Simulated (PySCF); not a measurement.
Gas-phase reaction: 3 TiCl₄ + 4 H + Ti(NH₂)₄ + 2 Cl₂ = 4 TiCl₄.NH₃

Method: PySCF energies (xtb for GFN2) plus ideal-gas RRHO corrections (1 bar). † marks an energy on the PBE0/def2-TZVP geometry and frequencies; other levels use their own. CCSD(T) freezes the core. 6-31G* has spherical d functions here. Open shells (unrestricted): H (multiplicity 2); the rest are closed-shell singlets. GFN2 has no spin-polarisation term. B3LYP is the form with VWN-RPA correlation. Adducts (TiCl₄.NH₃) have no counterpoise correction, and HF, PBE, BLYP, B3LYP and PBE0 lack dispersion. Ti(NH₂)₄, TiCl₄.NH₃: computed as isolated molecules; such fragments, hydroxides, amides, oligomers or adducts are transient or little studied in the gas. CCSD(T) isn't extrapolated to the basis-set limit. Warning, large T1 diagnostic: Ti(NH₂)₄, TiCl₄, TiCl₄.NH₃ (CCSD(T)/def2-SVP†). Warning, point group unlike the PBE0 one: Ti(NH₂)₄ (GFN2-xTB).

| level | ΔH°(298 K), kJ |
|---|---|
| B3LYP/6-31G* | -1813 |
| CCSD(T)/def2-SVP† | (withheld) |
| GFN2-xTB | -2147 |
| HF/def2-TZVP† | -1556 |
| PBE/def2-TZVP† | (withheld) |
| PBE0/def2-SVP† | -1844 |
| PBE0/def2-TZVP | (withheld) |

Task: Fill in the missing entries.

Result: 
- CCSD(T)/def2-SVP†, ΔH°(298 K), kJ: -1873
- PBE/def2-TZVP†, ΔH°(298 K), kJ: -1692
- PBE0/def2-TZVP, ΔH°(298 K), kJ: -1738
